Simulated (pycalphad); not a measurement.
All values are pycalphad results on the COST 507 light-alloy database (1999) (1 atm), not direct measurements. These are 1990s assessments: newer ones move some temperatures and phases. Amounts are mole fractions of atoms.

Problem. Give the equilibrium state of Al-78.45Zn (at.%) at 277 °C.

Solution. hcp (Zn), fraction 0.763, with 98.4 Zn at.%; fcc, fraction 0.237, with 14.0 Zn at.%.

Problem. Give the equilibrium state of Al-78.45Zn (at.%) at 427 °C.

Solution. liquid, fraction 0.988, with 78.8 Zn at.%; fcc, fraction 0.012, with 50.2 Zn at.%.
